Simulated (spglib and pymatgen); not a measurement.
**Dy$_{3}$Co$_{11}$B$_{4}$ in P6/mmm**

Space group P6/mmm (No. 191); a = b = 5.0248 Å, c = 9.7557 Å, α = β = 90.00°, γ = 120.00°

| atom | site | symmetry | x | y | z |
|---|---|---|---|---|---|
| Dy | 2e | 6mm | 0.0000 | 0.0000 | 0.3416 |
| Dy | 1a | 6/mmm | 0.0000 | 0.0000 | 0.0000 |
| Co | 3g | mmm | 0.5000 | 0.5000 | 0.5000 |
| Co | 6i | 2mm | 0.5000 | 0.5000 | 0.2025 |
| Co | 2c | -6m2 | 0.3333 | 0.6667 | 0.0000 |
| B | 4h | 3m. | 0.3333 | 0.6667 | 0.3497 |

The cell is strained by -2 % along [001]; perpendicular directions and fractional coordinates are kept.

### Question
Which space group has the crystal after this change?

### Answer
Hexagonal, point group 6/mmm (order 24, from 24), Pearson symbol hP18. Sites in one of the equivalent settings:

Space group P6/mmm (No. 191); a = b = 5.025 Å, c = 9.561 Å, α = β = 90.00°, γ = 120.00°

```csv
atom,site,symmetry,x,y,z
Dy,2e,6mm,0.0000,0.0000,0.3416
Dy,1a,6/mmm,0.0000,0.0000,0.0000
Co,3g,mmm,0.5000,0.5000,0.5000
Co,6i,2mm,0.5000,0.5000,0.2025
Co,2c,-6m2,0.3333,0.6667,0.0000
B,4h,3m.,0.3333,0.6667,0.3497
```

Coordinates from mp-30907 of the Materials Project (computed, not measured). Analysis: spglib and pymatgen, 0.01 Å.
